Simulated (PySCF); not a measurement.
Gas-phase reaction: 2 GaH(CH₃)₂ + 4 C₂H₃ (vinyl) → Ga₂H₆ + 4 C₃H₅ (allyl)

Method: PySCF energies plus ideal-gas RRHO corrections (1 bar). S°(298 K) at PBE0/def2-TZVP differs from the NASA 1993 table for C₃H₅ (allyl) (-17 J/mol/K); whether the harmonic model or the table's entry is off was not settled. † marks an energy on the PBE0/def2-TZVP geometry and frequencies. Open shells (unrestricted): C₂H₃ (vinyl) (multiplicity 2), C₃H₅ (allyl) (multiplicity 2); the rest are closed-shell singlets. Ga: all electrons, no relativistic terms. Methyl groups turn as free rotors in GaH(CH₃)₂. GaH(CH₃)₂, Ga₂H₆: computed as isolated molecules; such fragments, hydroxides, amides, oligomers or adducts are transient or little studied in the gas. The harmonic model lacks anharmonicity and excited electronic states, which grow with temperature; levels with a mode under 35 cm⁻¹ are left out.

ΔH° and ΔS° at 298 K: PBE/def2-TZVP† -439 kJ, -246 J/K; PBE0/def2-QZVP† -442 kJ, -246 J/K; PBE0/def2-SVP† -476 kJ, -246 J/K; r2SCAN/def2-TZVP† -458 kJ, -246 J/K.

Task: With the heat capacities included, give log10 K (1 bar) at 600, 1200, 1400, 1600, 2000 K from PBE/def2-TZVP†, PBE0/def2-QZVP†, PBE0/def2-SVP†, r2SCAN/def2-TZVP†.

Result: 
| T (K) | PBE/def2-TZVP† | PBE0/def2-QZVP† | PBE0/def2-SVP† | r2SCAN/def2-TZVP† |
|---|---|---|---|---|
| 600 | 25.3 | 25.6 | 28.5 | 27.0 |
| 1200 | 6.6 | 6.7 | 8.2 | 7.4 |
| 1400 | 4.0 | 4.2 | 5.4 | 4.7 |
| 1600 | 2.1 | 2.2 | 3.4 | 2.8 |
| 2000 | -0.4 | -0.4 | 0.5 | 0.1 |
